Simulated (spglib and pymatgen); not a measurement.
**PbCO3 in P2₁/c**

Space group P2₁/c (No. 14); a = 5.260 Å, b = 8.565 Å, c = 6.281 Å, α = 90.00°, β = 90.08°, γ = 90.00°

```
atom  site  symmetry       x       y       z
----  ----  --------  ------  ------  ------
Pb      4e         1  0.2480  0.0801  0.2506
C       4e         1  0.7419  0.2276  0.0936
O       4e         1  0.7433  0.0753  0.1038
O       4e         1  0.5267  0.3022  0.0941
O       4e         1  0.0448  0.8037  0.4056
```

**Question.** List all atoms of the conventional cell.

**Answer.** 20 atoms, in fractional coordinates:

| atom | x | y | z |
|---|---|---|---|
| Pb | 0.2480 | 0.0801 | 0.2506 |
| Pb | 0.2480 | 0.4199 | 0.7506 |
| Pb | 0.7520 | 0.5801 | 0.2494 |
| Pb | 0.7520 | 0.9199 | 0.7494 |
| C | 0.2581 | 0.7276 | 0.4064 |
| C | 0.2581 | 0.7724 | 0.9064 |
| C | 0.7419 | 0.2276 | 0.0936 |
| C | 0.7419 | 0.2724 | 0.5936 |
| O | 0.2567 | 0.5753 | 0.3962 |
| O | 0.2567 | 0.9247 | 0.8962 |
| O | 0.7433 | 0.0753 | 0.1038 |
| O | 0.7433 | 0.4247 | 0.6038 |
| O | 0.4733 | 0.6978 | 0.9059 |
| O | 0.4733 | 0.8022 | 0.4059 |
| O | 0.5267 | 0.1978 | 0.5941 |
| O | 0.5267 | 0.3022 | 0.0941 |
| O | 0.0448 | 0.6963 | 0.9056 |
| O | 0.0448 | 0.8037 | 0.4056 |
| O | 0.9552 | 0.1963 | 0.5944 |
| O | 0.9552 | 0.3037 | 0.0944 |

Structure: Materials Project mp-1105697, relaxed with DFT. Worked out with spglib and pymatgen to 0.01 Å.
